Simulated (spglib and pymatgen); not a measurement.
Total pair distribution g(r) of the ideal crystal, all pairs weighted alike, broadened by a Gaussian of σ = 0.08 Å:

```
r (Å) | g(r)
      2.6 |  0.00
      2.7 |  0.04
      2.8 | ##### 1.10
      2.9 | ############################ 5.69
      3.0 | ############################## 6.21
      3.1 | ####### 1.42
      3.2 | # 0.18
      3.3 | ####### 1.48
      3.4 | ################### 4.01
      3.5 | ########### 2.29
      3.6 | # 0.27
      3.7 |  0.01
      3.8 |  0.00
      3.9 |  0.00
      4.0 |  0.00
      4.1 |  0.00
      4.2 |  0.00
      4.3 |  0.00
      4.4 |  0.00
      4.5 |  0.00
      4.6 |  0.06
      4.7 | ##### 1.07
      4.8 | ################## 3.78
      4.9 | ############## 2.81
      5.0 | ## 0.44
      5.1 |  0.01
      5.2 |  0.00
      5.3 |  0.00
      5.4 |  0.02
      5.5 | ### 0.69
      5.6 | #################### 4.23
      5.7 | ########################## 5.44
      5.8 | ########## 2.06
      5.9 | ######### 1.85
      6.0 | ##### 1.07
```

**Question.** To which candidate does the pair distribution belong?
A. YSi, Cmcm (No. 63), a = 4.2866 Å, b = 10.5676 Å, c = 3.8337 Å, α = β = γ = 90.00°
B. Y3Ge4, Cmcm (No. 63), a = 4.0723 Å, b = 10.6667 Å, c = 14.2658 Å, α = β = γ = 90.00°
C. YRh, Pm-3m (No. 221), a = b = c = 3.4178 Å, α = β = γ = 90.00°
D. GeRh, Pnma (No. 62), a = 5.6727 Å, b = 3.2939 Å, c = 6.4575 Å, α = β = γ = 90.00°

**Answer.** C, YRh, Pm-3m (No. 221), a = b = c = 3.4178 Å, α = β = γ = 90.00°

Other candidates: GeRh, DFT-relaxed, Materials Project mp-22239; Y3Ge4, DFT-relaxed, Materials Project mp-17381; YSi, DFT-relaxed, Materials Project mp-9972.

Coordinates from mp-191 of the Materials Project (computed, not measured). (spglib and pymatgen; tolerance 0.01 Å.)
